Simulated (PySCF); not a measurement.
Highest harmonic wavenumber (cm⁻¹) of eight boron compounds: PBE-D3(BJ) beside B3LYP-D3(BJ), computed with PySCF for isolated molecules in the bases named; differences from unrounded values. The eight are the first of their class met in an unordered collection, after screening for sound electronic states; none was chosen by its value. Each level has its own optimised geometry.

| molecule | basis | B3LYP-D3(BJ) | PBE-D3(BJ) | difference |
|---|---|---|---|---|
| C2H3BF2O, SMILES FB1OC[C@H]1F | def2-SVP | 3143 | 3072 | -71 |
| C4H4BF, SMILES C1B(C=CC=1)F | def2-SVP | 3220 | 3160 | -60 |
| C3H5BO2, SMILES OB1C=COC1 | def2-SVP | 3857 | 3748 | -109 |
| C3H6BClO, SMILES C=CCB(O)Cl | def2-SVP | 3842 | 3729 | -112 |
| C3H5BFNO, SMILES C/N=C/B(F)C=O | def2-SVP | 3088 | 3025 | -63 |
| B(OH)(SeH)2 (BH₃OSe₂), SMILES OB([SeH])[SeH] | def2-SVP | 3859 | 3752 | -107 |
| C₃H₇BO₂, SMILES C1C(O)CB1O | def2-SVP | 3827 | 3712 | -115 |
| B(F)(NH2)(NMe2) (C₂H₈BFN₂), SMILES CN(C)B(N)F | def2-SVP | 3732 | 3663 | -69 |

PBE-D3(BJ) lies below B3LYP-D3(BJ) in 8 and above it in 0 of the eight; the mean signed difference is -88 and the largest -115 cm⁻¹.
